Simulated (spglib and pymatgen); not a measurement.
```
Te8Mo3W
1.0
    3.55750     0.00000     0.00000
   -1.77875     3.08089     0.00000
    0.00000     0.00000    40.07722
Te Mo W
8 3 1
Direct
  0.66667   0.33333   0.32700
  0.66667   0.33333   0.70280
  0.00000   0.00000   0.04880
  0.00000   0.00000   0.42450
  0.00000   0.00000   0.13910
  0.00000   0.00000   0.51480
  0.66667   0.33333   0.23660
  0.66667   0.33333   0.61220
  0.66667   0.33333   0.09390
  0.66667   0.33333   0.46970
  0.00000   0.00000   0.28180
  0.00000   0.00000   0.65750
```

Q: What is the symmetry of this crystal? Give space group, standard cell and sites.

A: Trigonal, point group 3m, Pearson symbol hP12; the primitive cell holds 12 atoms. Sites, in one of the equivalent choices of origin:

Space group P3m1 (No. 156); a = 3.557 Å, b = 3.557 Å, c = 40.077 Å, α = 90.00°, β = 90.00°, γ = 120.00°

| atom | site | symmetry | x | y | z |
|---|---|---|---|---|---|
| Te | 1c | 3m. | 0.6667 | 0.3333 | 0.3270 |
| Te | 1c | 3m. | 0.6667 | 0.3333 | 0.7028 |
| Te | 1a | 3m. | 0.0000 | 0.0000 | 0.0488 |
| Te | 1a | 3m. | 0.0000 | 0.0000 | 0.4245 |
| Te | 1a | 3m. | 0.0000 | 0.0000 | 0.1391 |
| Te | 1a | 3m. | 0.0000 | 0.0000 | 0.5148 |
| Te | 1c | 3m. | 0.6667 | 0.3333 | 0.2366 |
| Te | 1c | 3m. | 0.6667 | 0.3333 | 0.6122 |
| Mo | 1c | 3m. | 0.6667 | 0.3333 | 0.0939 |
| Mo | 1c | 3m. | 0.6667 | 0.3333 | 0.4697 |
| Mo | 1a | 3m. | 0.0000 | 0.0000 | 0.2818 |
| W | 1a | 3m. | 0.0000 | 0.0000 | 0.6575 |

Structure: Materials Project mp-1030331, relaxed with DFT. Analysis: spglib and pymatgen, 0.01 Å.
